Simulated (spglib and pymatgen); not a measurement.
**BaNd$_{2}$NiO$_{5}$ structure problem**

This cell was written in a non-standard basis with a shifted origin.

```yaml
crystal:
  lattice:
    - [5.40273, -4.22246, -1.93848]
    - [0.02315, 2.06691, 3.26470]
    - [0.22845, -4.55816, 5.17092]
  atoms:
    - { symbol: Ba, position: [0.26092, 0.95774, 0.72017] }
    - { symbol: Nd, position: [0.55818, 0.05226, 0.12565] }
    - { symbol: Nd, position: [0.96366, 0.86322, 0.31469] }
    - { symbol: Ni, position: [0.76092, 0.95774, 0.72017] }
    - { symbol: O, position: [0.14748, 0.48935, 0.43007] }
    - { symbol: O, position: [0.66446, 0.00633, 0.43007] }
    - { symbol: O, position: [0.37436, 0.42613, 0.01027] }
    - { symbol: O, position: [0.76092, 0.45774, 0.72017] }
    - { symbol: O, position: [0.85738, 0.90915, 0.01027] }
```

Q: Determine the space group and list the independent atoms.

A: Orthorhombic, point group mmm, Pearson symbol oI18; the primitive cell holds 9 atoms. Sites, in one of the equivalent choices of origin:

Space group Immm (No. 71); a = 3.864 Å, b = 5.987 Å, c = 11.811 Å, α = β = γ = 90.00°

```csv
atom,site,symmetry,x,y,z
Ba,2c,mmm,0.0000,0.0000,0.5000
Nd,4j,mm2,0.5000,0.0000,0.2027
Ni,2a,mmm,0.0000,0.0000,0.0000
O,2b,mmm,0.5000,0.0000,0.0000
O,8l,m..,0.0000,0.2415,0.1451
```

Coordinates from mp-18763 of the Materials Project (computed, not measured). Analysis: spglib and pymatgen, 0.01 Å.
